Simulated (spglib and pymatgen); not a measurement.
CaSiPt in P2₁3

Space group P2₁3 (No. 198); a = b = c = 6.352 Å, α = β = γ = 90.00°

```json
[
 {"atom": "Ca", "site": "4a", "symmetry": ".3.", "x": "0.1274", "y": "0.1274", "z": "0.1274"},
 {"atom": "Si", "site": "4a", "symmetry": ".3.", "x": "0.8334", "y": "0.8334", "z": "0.8334"},
 {"atom": "Pt", "site": "4a", "symmetry": ".3.", "x": "0.4197", "y": "0.4197", "z": "0.4197"}
]
```

The cell is strained by +2 % along [001]; perpendicular directions and fractional coordinates are kept.

**Question.** Give the symmetry of the changed crystal and its independent sites.

**Answer.** Orthorhombic, point group 222 (order 4, from 12), Pearson symbol oP12. (No energy is implied.) Sites in one of the equivalent settings:

Space group P2₁2₁2₁ (No. 19); a = 6.352 Å, b = 6.352 Å, c = 6.479 Å, α = 90.00°, β = 90.00°, γ = 90.00°

```csv
atom,site,symmetry,x,y,z
Ca,4a,1,0.1274,0.1274,0.1274
Si,4a,1,0.8334,0.8334,0.8334
Pt,4a,1,0.4197,0.4197,0.4197
```

The structure is the DFT-relaxed one (GGA, GGA+U or r2SCAN) of Materials Project entry mp-4478. Analysis: spglib and pymatgen, 0.01 Å.
